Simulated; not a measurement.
System: LuNiN2, space group Amm2.

Symmetry: Amm2, No. 38, orthorhombic system. Conventional cell: a = 3.484 Å, b = 4.147 Å, c = 6.707 Å, α = 90.00°, β = 90.00°, γ = 90.00°. Nearest to Lu lie 4 N at 2.38 Å. Nearest to Ni lie 4 N at 1.98 to 2.03 Å. N has 1 N at 1.47 Å and 2 Ni at 1.98 to 2.03 Å and 2 Lu at 2.38 Å nearest. Relaxed from a cell built as: invented: LuFeC2 (Amm2) with N for C, Ni for Fe. Farther neighbours and most contacts between anions are not listed.

```cif
data_structure
_symmetry_space_group_name_H-M 'P 1'
_symmetry_Int_Tables_number 1
_cell_length_a 6.9687
_cell_length_b 3.9426
_cell_length_c 3.9426
_cell_angle_alpha 63.454
_cell_angle_beta 90.000
_cell_angle_gamma 90.000
_cell_volume 96.90
loop_
_atom_site_label
_atom_site_type_symbol
_atom_site_fract_x
_atom_site_fract_y
_atom_site_fract_z
_atom_site_occupancy
Lu1 Lu 0.00000 0.04012 0.04012 1
Lu2 Lu 0.50000 0.04012 0.04012 1
Ni3 Ni 0.25000 0.39386 0.39386 1
Ni4 Ni 0.75000 0.39386 0.39386 1
N5 N 0.25000 0.85255 0.49847 1
N6 N 0.75000 0.85255 0.49847 1
N7 N 0.25000 0.49847 0.85255 1
N8 N 0.75000 0.49847 0.85255 1
```

Computed with an electronic-structure code: PBE with U = 6 eV on Ni d; plane-wave spin-polarised DFT, collinear, default PAW files, exchange couplings from one run's states. Settings: cutoff 420 eV, 5×10×10 k-mesh, Fermi-Dirac occupations, smearing width 0.1 eV, search for lower states off, 5×10×10 mesh for the sums, bands up to c106, rigid moments, starting moments 0 0 0.8 -0.8 0 0 0 0 μB. Functional: PBE with U = 6 eV on Ni d. Couplings at rigid moments, which can miss size and sign. The program's own search for lower states was off in the run that this rests on. The compound is invented; its stability against other structures was not tested.

In doubt: couplings from runs with rigid moments are approximate, which bears on exchange couplings and what follows from them.

**Question.** What does the calculation give for the J_ij?

The strongest coupling is positive, which favours parallel moments, and the two atoms that it joins are parallel in this run. The largest J_ij, 8.36 meV, joins Ni and Ni at 3.94 Å; values above a tenth of it reach out to 7.89 Å.

Table of the J_ij, nearest shells first. Convention: E = -sum over ordered pairs i != j of J_ij e_i.e_j, unit vectors, each pair twice; J > 0 favours parallel moments.

```csv
from,to,distance (Å),count,J_ij (meV)
Ni3,Ni,3.48,2,-1.44
Ni3,Ni,3.94,4,8.36
Ni3,Ni,4.15,2,2.05
Ni3,Ni,5.26,8,0.222
Ni3,Ni,5.42,4,-0.0794
Ni3,Ni,6.71,2,0.546
Ni3,Ni,6.97,2,0.0109
Ni3,Ni,7.07,4,0.0739
Ni3,Ni,7.56,4,-0.0626
Ni3,Ni,7.88,8,0.0681
Ni3,Ni,7.89,4,-0.857
Ni3,Ni,8.01,8,0.0155
Ni3,Ni,8.11,4,0.0249
Ni3,Ni,8.29,2,0.125
Ni3,Ni,8.62,8,-0.00246
Ni3,Ni,9.00,4,0.0365
Ni3,Ni,9.67,4,6.3e-4
Ni3,Ni,9.92,8,0.00204
Ni3,Ni,10.27,4,0.00462
Ni3,Ni,10.45,2,-8.2e-4
Ni3,Ni,10.52,8,0.00647
Ni3,Ni,10.67,4,0.0249
Ni3,Ni,10.83,4,0.00838
Ni3,Ni,10.85,8,-1.7e-4
Ni3,Ni,10.90,4,-0.00159
Ni3,Ni,11.17,8,0.00384
```

Wall times in the study that this comes from, which may hold more runs than are used here (LuNiN2, cutoff 420 eV), all on 2 threads of Arm Neoverse V1, shared host:

| run | level | atoms | k-mesh | runs | wall time |
| --- | --- | --- | --- | --- | --- |
| cell relaxation | PBE+U, spin-polarised | 4 | 6×6×6 | 1 | 2.4 min |
| cell relaxation | PBE+U, spin-polarised | 4 | 10×10×10 | 1 | 5.3 min |
| SCF | PBE+U, spin-polarised | 4 | 10×10×10 | 2 | 59 s to 4.2 min each |
| SCF | PBE+U, spin-polarised | 8 | 5×10×10 | 3 | 85 s to 2.6 min each |
| SCF, exchange couplings and bands, from a saved state | PBE+U, spin-polarised | 8 | 5×10×10 | 1 | 9.4 min |
| SCF, exchange couplings and bands, from a saved state | PBE+U, spin-polarised | 4 | 10×10×10 | 1 | 3.5 min |
| SCF and magnetic anisotropy, from a saved state | PBE+U, spin-polarised | 8 | 5×10×10 | 1 | 10 min |
| SCF, exchange couplings and bands, from a saved state (altered settings) | PBE+U, spin-polarised | 8 | 5×10×10 | 1 | 4.4 min |
| SCF, exchange couplings and bands, from a saved state | LDA+U, spin-polarised | 8 | 5×10×10 | 1 | 10 min |

Each time is that of one step. Some steps read the files of earlier runs, which need not all be listed here.

[Logs and program files are shortened in this print: banners, set-up blocks, solver, clock and traceback lines can be left out without a mark of their own.]

[Logs are printed without paths, hosts, clocks, repeated set-up lines and the standing remarks that a program may print on its own settings, such as how far it seeks lower states.]

[Hosts, paths, dates, database ids (printed as entryN), source tags and the programs' standing remarks are cut or masked in the printed files.]

[Where a cell is said to come from a database of computed structures, the database is the Materials Project.]
